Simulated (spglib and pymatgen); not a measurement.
```cif
data_GdSi2
_chemical_formula_sum 'Gd1 Si2'
_space_group_name_H-M_alt 'P6/mmm'
_space_group_IT_number 191
_space_group_name_Hall '-P 6 2'
_cell_length_a 4.05931
_cell_length_b 4.05931
_cell_length_c 4.07150
_cell_angle_alpha 90.000
_cell_angle_beta 90.000
_cell_angle_gamma 120.000
loop_
_atom_site_label
_atom_site_type_symbol
_atom_site_symmetry_multiplicity
_atom_site_Wyckoff_symbol
_atom_site_fract_x
_atom_site_fract_y
_atom_site_fract_z
_atom_site_occupancy
Gd1 Gd 1 a 0.00000 0.00000 0.00000 1
Si1 Si 2 d 0.33333 0.66667 0.50000 1
```

Task: Decompose the zone-centre vibrations into irreducible representations and say which are IR or Raman active.

Result: Point group 6/mmm, 3 atoms in the primitive cell, 9 modes. Γ = B1g + E2g + 2A2u + 2E1u. Acoustic: A2u + E1u. IR active: A2u + E1u. Raman active: E2g. Silent: B1g. (Labels as in phonopy's character tables, standard setting.)

Coordinates from mp-20125 of the Materials Project (computed, not measured). Worked out with spglib and pymatgen to 0.01 Å.
